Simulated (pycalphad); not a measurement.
An equivalent pycalphad script:

```python
from pycalphad import Database, equilibrium, calculate, variables as v
import numpy as np
db = Database('COST507.tdb')
comps = ['AL', 'ZR', 'VA']
phases = ['AL2ZR', 'AL2ZR3', 'AL3ZR', 'AL3ZR2', 'AL3ZR5', 'AL4ZR5', 'ALZR', 'ALZR2', 'ALZR3', 'BCC_A2', 'FCC_A1', 'HCP_A3', 'LIQUID', 'OMEGA']
eq = equilibrium(db, comps, phases, {v.X('ZR'): 0.324, v.T: np.arange(2350, 499, -100), v.P: 101325, v.N: 1}, output=['HM', 'SM'])
```

Source of the numbers: pycalphad with the COST 507 light-alloy database (1999); pressure 1 atm. The database dates from 1999; later assessments differ in places, in temperatures and in the compounds included. Phase fractions are per mole of atoms. Kinetics are ignored, which matters at the lower temperatures.

Results at three of the temperatures:

```
T = 2250.00 K, P = 101325 Pa, N = 1 mol of atoms
G = -179479 J/mol, H = 48069 J/mol, S = 101.13 J/(mol K)  (SER reference)
chemical potentials (J/mol): Al -162899, Zr -214072
phase             fraction      x(Al)      x(Zr)
LIQUID              1.0000     0.6760     0.3240
```

```
T = 2050.00 K, P = 101325 Pa, N = 1 mol of atoms
G = -159574 J/mol, H = 41053 J/mol, S = 97.87 J/(mol K)  (SER reference)
chemical potentials (J/mol): Al -143599, Zr -192907
phase             fraction      x(Al)      x(Zr)
LIQUID              1.0000     0.6760     0.3240
```

```
T = 1750.00 K, P = 101325 Pa, N = 1 mol of atoms
G = -133437 J/mol, H = 225 J/mol, S = 76.38 J/(mol K)  (SER reference)
chemical potentials (J/mol): Al -114943, Zr -172023
phase             fraction      x(Al)      x(Zr)
AL2ZR               0.8880     0.6667     0.3333
AL3ZR               0.1120     0.7500     0.2500
```

Changes of the phase set, refined by bisection:

| T (°C) | phases above | phases below |
|---|---|---|
| 1633.2 | LIQUID | AL2ZR + LIQUID |
| 1614.8 | AL2ZR + LIQUID | AL2ZR + AL3ZR |

Database names, with the compositions (at.%) that they take in these runs: AL2ZR: Al 67 Zr 33; AL3ZR: Al 75 Zr 25.
